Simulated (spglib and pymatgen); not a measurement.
Space group P-42m (No. 111); a = b = 6.2882 Å, c = 12.7753 Å, α = β = γ = 90.00°

```json
[
 {"atom": "In", "site": "4m", "symmetry": "2..", "x": "0.0000", "y": "0.5000", "z": "0.2557"},
 {"atom": "In", "site": "1d", "symmetry": "-42m", "x": "0.5000", "y": "0.5000", "z": "0.0000"},
 {"atom": "Ag", "site": "1c", "symmetry": "-42m", "x": "0.0000", "y": "0.0000", "z": "0.5000"},
 {"atom": "Te", "site": "4n", "symmetry": "..m", "x": "0.2689", "y": "0.2689", "z": "0.6141"},
 {"atom": "Te", "site": "4n", "symmetry": "..m", "x": "0.2272", "y": "0.2272", "z": "0.1138"}
]
```

**Question.** How many optical modes are there at Γ, of which symmetry, and which show in IR and Raman spectra?

**Answer.** Point group -42m, 14 atoms in the primitive cell, 42 modes. Γ = 5A1 + 3A2 + 3B1 + 7B2 + 12E. Acoustic: B2 + E. IR active: 6B2 + 11E. Raman active: 5A1 + 3B1 + 6B2 + 11E. Silent: 3A2. (Labels as in phonopy's character tables, standard setting.)

**Question.** Which tensor components does the point group allow?

**Answer.** Point group: -42m
Centre of inversion: no
Chiral (Sohncke) group: no
Spontaneous polarisation: forbidden
Dielectric tensor: 2 independent; non-zero ε11, ε22, ε33
Piezoelectric tensor: 2 independent; non-zero d14, d25, d36
Elastic tensor: 6 independent; non-zero C11, C12, C13, C22, C23, C33, C44, C55, C66

(Cartesian frame: a along x, b in the xy plane; Voigt indices.)

Structure: Materials Project mp-569813, relaxed with DFT. Analysis: spglib and pymatgen, 0.01 Å.
